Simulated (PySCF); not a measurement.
Gas-phase reaction: SnCl3 + H2 → SnH2Cl2 + Cl

Computed with PySCF and rigid-rotor harmonic-oscillator thermochemistry at 1 bar. † marks an energy on the PBE0/def2-TZVP geometry and frequencies; other levels use their own. MP2 freezes the core. Open shells (unrestricted): SnCl3 (multiplicity 2), Cl (multiplicity 2, electronic degeneracy 6); the rest are closed-shell singlets. Spin-orbit splitting is ignored; it lowers the true energy and changes the entropy of Cl. Sn: scalar-relativistic def2 core potential, no spin-orbit coupling. SnCl3, SnH2Cl2: computed as isolated molecules; such fragments, hydroxides, amides, oligomers or adducts are transient or little studied in the gas. MP2 isn't extrapolated to the basis-set limit; its ΔH°(298 K) is 184.6 kJ in def2-SVP and 208.7 kJ in def2-TZVPP. The harmonic model lacks anharmonicity and excited electronic states, which grow with temperature; levels with a mode under 35 cm⁻¹ are left out. Soft modes under 120 cm⁻¹ make the harmonic entropy rough for SnCl3, SnH2Cl2.

ΔH° and ΔS° at 298 K: BLYP/def2-TZVP† 232 kJ, 1 J/K; HF/def2-TZVP† 140 kJ, 1 J/K; M06-2X/def2-TZVP† 236 kJ, 1 J/K; MP2/def2-SVP† 185 kJ, 1 J/K; PBE/def2-SVP 231 kJ, -2 J/K.

### Question
With the heat capacities included, give log10 K (1 bar) at 500, 600, 1200, 1800, 2000 K from BLYP/def2-TZVP†, HF/def2-TZVP†, M06-2X/def2-TZVP†, MP2/def2-SVP†, PBE/def2-SVP.

### Answer
```tsv
T (K)	BLYP/def2-TZVP†	HF/def2-TZVP†	M06-2X/def2-TZVP†	MP2/def2-SVP†	PBE/def2-SVP
500	-24.2	-14.6	-24.6	-19.3	-24.3
600	-20.2	-12.2	-20.5	-16.1	-20.3
1200	-10.2	-6.2	-10.3	-8.1	-10.3
1800	-6.8	-4.1	-6.9	-5.4	-6.9
2000	-6.1	-3.7	-6.2	-4.8	-6.2
```
